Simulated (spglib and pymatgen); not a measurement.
**Sm(MnGe)6 in P6/mmm**

```cif
data_Ge6Mn6Sm
_chemical_formula_sum 'Sm1 Mn6 Ge6'
_space_group_name_H-M_alt 'P6/mmm'
_space_group_IT_number 191
_space_group_name_Hall '-P 6 2'
_cell_length_a 5.20809
_cell_length_b 5.20809
_cell_length_c 8.15454
_cell_angle_alpha 90.000
_cell_angle_beta 90.000
_cell_angle_gamma 120.000
loop_
_atom_site_label
_atom_site_type_symbol
_atom_site_symmetry_multiplicity
_atom_site_Wyckoff_symbol
_atom_site_fract_x
_atom_site_fract_y
_atom_site_fract_z
_atom_site_occupancy
Sm1 Sm 1 a 0.00000 0.00000 0.00000 1
Mn1 Mn 6 i 0.50000 0.50000 0.25158 1
Ge1 Ge 2 c 0.33333 0.66667 0.00000 1
Ge2 Ge 2 d 0.33333 0.66667 0.50000 1
Ge3 Ge 2 e 0.00000 0.00000 0.34657 1
```

Do the factor-group analysis of the Γ-point phonons.

Point group 6/mmm, 13 atoms in the primitive cell, 39 modes. Γ = 2A1g + 3B1g + B2g + 3E1g + 3E2g + 5A2u + B1u + B2u + 6E1u + E2u. Acoustic: A2u + E1u. IR active: 4A2u + 5E1u. Raman active: 2A1g + 3E1g + 3E2g. Silent: 3B1g + B2g + B1u + B2u + E2u. (Labels as in phonopy's character tables, standard setting.)

Coordinates from mp-1104498 of the Materials Project (computed, not measured). Worked out with spglib and pymatgen to 0.01 Å.
